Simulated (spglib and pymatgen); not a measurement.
## Ba$_{12}$Cl$_{5}$F$_{19}$: a form to analyse

Here is the system:

```cif
data_Ba12Cl5F19
_chemical_formula_sum 'Ba12 Cl5 F19'
_space_group_name_H-M_alt 'P 1'
_space_group_IT_number 1
_cell_length_a 14.14830
_cell_length_b 14.14830
_cell_length_c 4.28027
_cell_angle_alpha 90.000
_cell_angle_beta 90.000
_cell_angle_gamma 120.000
loop_
_space_group_symop_operation_xyz
  'x, y, z'
loop_
_atom_site_label
_atom_site_type_symbol
_atom_site_fract_x
_atom_site_fract_y
_atom_site_fract_z
_atom_site_occupancy
Ba1 Ba 0.17800 0.00000 0.00000 1
Ba2 Ba 0.82200 0.82200 0.00000 1
Ba3 Ba 0.00000 0.17800 0.00000 1
Ba4 Ba 0.83360 0.30910 0.50000 1
Ba5 Ba 0.47550 0.16640 0.50000 1
Ba6 Ba 0.69090 0.52450 0.50000 1
Ba7 Ba 0.30910 0.83360 0.50000 1
Ba8 Ba 0.16640 0.47550 0.50000 1
Ba9 Ba 0.52450 0.69090 0.50000 1
Ba10 Ba 0.00000 0.62680 0.00000 1
Ba11 Ba 0.62680 0.00000 0.00000 1
Ba12 Ba 0.37320 0.37320 0.00000 1
Cl1 Cl 0.00000 0.81140 0.50000 1
Cl2 Cl 0.81140 0.00000 0.50000 1
Cl3 Cl 0.18860 0.18860 0.50000 1
Cl4 Cl 0.66667 0.33333 0.00000 1
Cl5 Cl 0.33333 0.66667 0.00000 1
F1 F 0.18280 0.37560 0.00000 1
F2 F 0.19280 0.81720 0.00000 1
F3 F 0.62440 0.80720 0.00000 1
F4 F 0.37560 0.18280 0.00000 1
F5 F 0.81720 0.19280 0.00000 1
F6 F 0.80720 0.62440 0.00000 1
F7 F 0.51220 0.87450 0.50000 1
F8 F 0.36230 0.48780 0.50000 1
F9 F 0.12550 0.63770 0.50000 1
F10 F 0.87450 0.51220 0.50000 1
F11 F 0.48780 0.36230 0.50000 1
F12 F 0.63770 0.12550 0.50000 1
F13 F 0.43810 0.00000 0.00000 1
F14 F 0.56190 0.56190 0.00000 1
F15 F 0.00000 0.43810 0.00000 1
F16 F 0.00000 0.27980 0.50000 1
F17 F 0.27980 0.00000 0.50000 1
F18 F 0.72020 0.72020 0.50000 1
F19 F 0.00000 0.00000 0.00000 1
```

**Question.** Find the space group, the conventional cell and the occupied Wyckoff positions.

**Answer.** Hexagonal, point group -6m2, Pearson symbol hP36; the primitive cell holds 36 atoms. Sites, in one of the equivalent choices of origin:

Space group P-62m (No. 189); a = b = 14.148 Å, c = 4.280 Å, α = β = 90.00°, γ = 120.00°

```csv
atom,site,symmetry,x,y,z
Ba,3f,m2m,0.0000,0.1780,0.0000
Ba,6k,m..,0.1664,0.4755,0.5000
Ba,3f,m2m,0.0000,0.6268,0.0000
Cl,3g,m2m,0.1886,0.1886,0.5000
Cl,2c,-6..,0.3333,0.6667,0.0000
F,6j,m..,0.1828,0.3756,0.0000
F,6k,m..,0.1255,0.6377,0.5000
F,3f,m2m,0.0000,0.4381,0.0000
F,3g,m2m,0.7202,0.7202,0.5000
F,1a,-62m,0.0000,0.0000,0.0000
```

Coordinates from mp-560641 of the Materials Project (computed, not measured). Worked out with spglib and pymatgen to 0.01 Å.
